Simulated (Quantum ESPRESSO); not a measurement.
# Cs₂NaAlH₆: field gradients at the nuclei

```
CELL_PARAMETERS angstrom
      0.00000     4.31296     4.31296
      4.31296     0.00000     4.31296
      4.31296     4.31296     0.00000
ATOMIC_POSITIONS crystal
  Cs 0.25000 0.25000 0.25000
  Cs 0.75000 0.75000 0.75000
  Na 0.50000 0.50000 0.50000
  Al 0.00000 0.00000 0.00000
  H  0.20876 0.79124 0.79124
  H  0.79124 0.20876 0.20876
  H  0.79124 0.20876 0.79124
  H  0.20876 0.79124 0.20876
  H  0.79124 0.79124 0.20876
  H  0.20876 0.20876 0.79124
```
Geometry: a computed entry of the Materials Project; it was not checked against measured cells. It is Cs2NaAlH6 in Fm-3m; whether this form has been observed was not checked. Stability against distortions was not tested.

Computed: field gradients by a PBE PAW density (pw.x of a modified build of Quantum ESPRESSO, JTH datasets) with the all-electron reconstruction of Petrilli and co-workers, 30 Ha, k-mesh 5×5×5 through Γ.

| site | site symmetry | Vzz (a.u.) | η_Q | ∣C_Q∣ (MHz) |
|---|---|---|---|---|
| Cs (atoms 1, 2) | -43m | 0 | – | 0 (¹³³Cs) |
| Na (atom 3) | m-3m | 0 | – | 0 (²³Na) |
| Al (atom 4) | m-3m | 0 | – | 0 (²⁷Al) |
| H (atoms 5, 6, 7, 8, 9, 10) | 4mm | 0.053 | 0.00 | 0.036 (²H) |

Quadrupole moments taken as inputs (sizes, barn, from the tables of PySCF and pymatgen): ¹³³Cs 0.00343, ²³Na 0.104, ²⁷Al 0.1466, ²H 0.00286.

Convention: |Vzz| is the largest principal value, η_Q = (Vxx − Vyy)/Vzz, |C_Q| = |eQVzz/h|. Cores are frozen. Against all-electron runs on small test molecules, this scheme's |Vzz| missed by −3 to +1 % on H.
